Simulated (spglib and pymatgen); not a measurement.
# Y$_{3}$AlC in Pm-3m

Space group Pm-3m (No. 221); a = b = c = 4.8864 Å, α = β = γ = 90.00°

| atom | site | symmetry | x | y | z |
|---|---|---|---|---|---|
| Y | 3c | 4/mm.m | 0.0000 | 0.5000 | 0.5000 |
| Al | 1a | m-3m | 0.0000 | 0.0000 | 0.0000 |
| C | 1b | m-3m | 0.5000 | 0.5000 | 0.5000 |

Task: How many optical modes are there at Γ, of which symmetry, and which show in IR and Raman spectra?

Result: Point group m-3m, 5 atoms in the primitive cell, 15 modes. Γ = 4T1u + T2u. Acoustic: T1u. IR active: 3T1u. Raman active: none. Silent: T2u. (Labels as in phonopy's character tables, standard setting.)

Task: Can this crystal be polar, piezoelectric or chiral, and how many independent tensor components has it?

Result: Point group: m-3m
Centre of inversion: yes
Chiral (Sohncke) group: no
Spontaneous polarisation: forbidden
Dielectric tensor: 1 independent; non-zero ε11, ε22, ε33
Piezoelectric tensor: all zero
Elastic tensor: 3 independent; non-zero C11, C12, C13, C22, C23, C33, C44, C55, C66

(Cartesian frame: a along x, b in the xy plane; Voigt indices.)

Structure: Materials Project mp-4448, relaxed with DFT. Worked out with spglib and pymatgen to 0.01 Å.
